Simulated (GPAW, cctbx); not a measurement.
# Bonding in Cu4BrCl3 as X-rays see it

Question: by how much does bonding change the structure factors of Cu4BrCl3?

The cell is our own: ordered zincblende alloy in the eight-atom cube, 1 of 4 Cl sites given to Br. All numbers below are calculated.

**1. Find the equilibrium geometry**

The density hangs on the geometry, so cell and atoms are relaxed first, with the symmetry held. The cutoff is set higher than for the density because stress converges slowly with plane waves.

Settings: GPAW 26.7.0, PBE, 650 eV, 4×4×4 k-points, Fermi–Dirac width 0.02 eV, BFGS to 0.02 eV/Å.

```text
cell
1.0
     5.510000000    0.000000000    0.000000000
     0.000000000    5.510000000    0.000000000
     0.000000000    0.000000000    5.510000000
Br Cu Cl
1 4 3
Direct
0.000000000 0.000000000 0.000000000
0.250000000 0.250000000 0.250000000
0.250000000 0.750000000 0.750000000
0.750000000 0.250000000 0.750000000
0.750000000 0.750000000 0.250000000
0.000000000 0.500000000 0.500000000
0.500000000 0.000000000 0.500000000
0.500000000 0.500000000 0.000000000
```

```console
$ OMP_NUM_THREADS=1 mpirun -n 4 gpaw python run.py > gpaw.log
```

```text
BFGS:    0      -24.481745        0.358390
BFGS:    1      -24.488908        0.334672
BFGS:    2      -24.544387        0.065292
BFGS:    3      -24.547114        0.026021
BFGS:    4      -24.547301        0.026728
BFGS:    5      -24.547224        0.025959
BFGS:    6      -24.547353        0.021740
BFGS:    7      -24.546875        0.009743
cell  5.5110 5.5110 5.5110  90.00 90.00 90.00
volume 167.371 A^3, largest force 0.006 eV/A, largest stress 0.07 GPa
```

After 7 steps the volume has changed by +0.1 % and the energy by -0.065 eV; the largest stress left is 0.07 GPa. It took 1.7 min on 4 cores of Intel(R) Xeon(R) CPU @ 2.60GHz (Ice Lake) (shared host), peak memory 1.2 GiB.

Relaxed structure: P-43m (no. 215), a = 5.5110 Å, b = 5.5110 Å, c = 5.5110 Å, α = 90.00°, β = 90.00°, γ = 90.00°.

```
atom  mult.       x       y       z
 Br1      1       0       0       0
 Cu1      4  0.2608  0.2608  0.2608
 Cl1      3       0     1/2     1/2
```

**2. Density and charge transfer**

X-rays see the whole electron density, so the PAW density is rebuilt with its core regions. Subtracting spherical free atoms from the same code cancels the cores and leaves the deformation density Δρ, the part due to bonding.

Settings: PBE, 600 eV, 4×4×4 k-points, Fermi–Dirac width 0.02 eV; primitive cell of 8 atoms.

```console
$ OMP_NUM_THREADS=1 mpirun -n 4 gpaw python run.py > gpaw.log
```

```text
|iter:   1|       0s |  -24.910842 | +0.34 |       |
|iter:   2|       1s |  -25.013550 | -1.19 | -1.45 |
|iter:   3|       2s |  -34.126860 | -0.03 | -1.49 |
...
|iter:   9|       7s |  -24.517056c| -5.30 | -3.71 |
|iter:  10|       8s |  -24.517058c| -6.43 | -4.32c|
|iter:  11|       9s |  -24.517058c| -7.46c| -5.14c|
```

```text
grid (64, 64, 64)  electrons 202.000  moved by bonding 1.022 e
deformation density beyond 0.5 A of the nuclei: max 0.089, min -0.074 e/A^3
atom        x       y       z   Voronoi charge  moment
Br1    0.0000  0.0000  0.0000     -0.109       0.00
Cu2    0.2608  0.2608  0.2608      0.133       0.00
Cu3    0.2608  0.7392  0.7392      0.133       0.00
Cu4    0.7392  0.2608  0.7392      0.133       0.00
Cu5    0.7392  0.7392  0.2608      0.133       0.00
Cl6    0.0000  0.5000  0.5000     -0.141       0.00
Cl7    0.5000  0.0000  0.5000     -0.141       0.00
Cl8    0.5000  0.5000  0.0000     -0.141       0.00
mean inner potential of superposed free atoms 12.602 V
total magnetic moment 0.000 muB
```

Deformation density in a plane through the shortest contact of the Cu atom at the origin, in 0.01 e/Å³ (clipped at ±99); x from -1.6 to 4.0 Å, y from 2.4 down to -2.4 Å:

```text
  7   .   .   .  -2  -1  -1  -1  -1  -1  -1  -1   0   0   0   0
  8   .   .   .  -2   0  -1  -1  -1  -1  -1  -1  -1   0  -1  -1
  3   1   4   7   4   1   0  -1  -1  -1  -1   0   0   0   0  -1
  1   3   6   7   4   1  -1  -1   0  -1   0   0   1   0   0  -1
  0   1   2  -1  -5  -3  -1   0   1   0  -2   0   2   1   0  -1
  0   0  -1  -5   .  -5  -5   1   5   2  -6   .  -1   0   0  -1
 -1  -1  -1  -6   .   .  -7   1   8   7   .   .  -6  -2  -1  -1
 -1  -1  -1  -4   .  -7  -4   1   5   4  -1   .   2   1   0  -1
  0   0  -1  -2  -2  -1   0   0   2   2   3   8   8   4   1   0
  0   0   0   0  -1  -1  -1   0   0   1   3   4   3   0  -1  -1
 -1  -1   0   0   0  -1  -1  -1   0   0   0  -1  -6  -6  -4  -2
 -1  -1  -1  -1   0  -1  -1  -1  -1   0  -1  -2  -5   .   .  -6
 -1  -1  -1  -1  -1  -1  -1   0   0   0   0  -1  -4   .   .  -5
```

Atoms in or within 0.15 Å of the plane: Cu (0.0, 0.0), Cl (2.4, 0.0), Cl (-0.9, 2.2) Å. Dots mark points within about 0.45 Å of a nucleus; large values next to them are atomic features.

Cl gains most (-0.14 e) and Cu loses most (+0.13 e), as electronegativity suggests. Such charges fall far short of formal ones, since overlapping free atoms already put density on their neighbours. Along the shortest contact from the Cu atom at the map's origin, Cu–Cl at 2.35 Å, Δρ is +0.05 e/Å³ at the midpoint and highest, +0.09, 1.52 Å from Cu (points within 0.5 Å of a nucleus left out): little sits at the middle, as in a polar contact, whose build-up shifts to the more electronegative atom. At the midpoints of other shortest contacts it is +0.05 (Br–Cu, 2.49 Å) e/Å³. Point values carry grid noise of about 0.01 e/Å³. The run needed 11 iterations, 17 s.

**3. From the density to structure factors**

The Fourier components of Δρ, added to those of the free atoms, give the static X-ray structure factors; the Mott–Bethe relation turns them into the Fourier components V of the potential that fast electrons feel.

```text
static structure factors of the conventional cell: F in electrons, V (Mott-Bethe) in volts
   h  k  l      d  |F| table  |F| free   |F| DFT   change   |V| free  |V| DFT  change %
   0  1  0  5.5110     9.890     9.895     9.909    0.014     0.175    0.163     -6.7
   0  1  1  3.8969    17.305    17.305    17.284   -0.020     0.513    0.521      1.6
   1  1  1  3.1818   121.713   121.407   121.507    0.100     6.276    6.232     -0.7
   0  2  0  2.7555    29.695    29.123    28.671   -0.452     0.041    0.053     28.7
   0  2  1  2.4646    22.029    21.991    21.933   -0.058     0.637    0.647      1.5
   1  2  1  2.2499    19.396    19.340    19.286   -0.054     0.591    0.599      1.3
   0  2  2  1.9484   141.070   140.494   140.225   -0.269     6.172    6.200      0.5
   1  2  2  1.8370     9.250     9.265     9.269    0.004     0.117    0.116     -0.9
   0  3  0  1.8370    31.651    31.499    31.459   -0.039     0.928    0.931      0.4
   0  3  1  1.7427    13.360    13.338    13.320   -0.019     0.254    0.256      0.6
   1  3  1  1.6616    93.539    93.126    92.851   -0.275     3.730    3.751      0.6
   2  2  2  1.5909    23.961    23.442    23.530    0.088     0.233    0.229     -2.0
   0  3  2  1.5285     1.336     1.287     1.263   -0.024     0.258    0.260      0.6
   1  3  2  1.4729    17.666    17.598    17.609    0.011     0.445    0.445     -0.1
```

The largest X-ray change is -0.45 e on 020, 1.6 % of |F|. For electrons V goes as (Z − F)/g², so a change of F counts against Z − F, which is small at low angle and wherever the atoms' terms cancel: |V| of 010 moves by -6.7 % (0.17 to 0.16 V) against +0.1 % in |F|. The tabulated Hartree–Fock atoms differ from the free DFT atoms by up to 0.58 e, so the choice of reference atom matters too.

**4. Answer**

Bonding moves 1.02 e in the primitive cell of Cu4BrCl3 and changes the structure factors of the conventional cell in the table above by at most 0.45 e (020, 1.6 %). The shortest bond, Cu–Cl, has Δρ = +0.05 e/Å³ at its midpoint, low for a shared bond; with the charge transfer this is a polar contact. Limits: static density, frozen cores, no spin–orbit coupling; no Hubbard U on Cu.

[Outputs are excerpts: Python notices, other lines and further rows are left out; steps that failed or that the build refused (PBEsol, TPSS) are not shown.]

[Logs are printed without paths, hosts, clocks, repeated set-up lines and the standing remarks that a program may print on its own settings, such as how far it seeks lower states.]
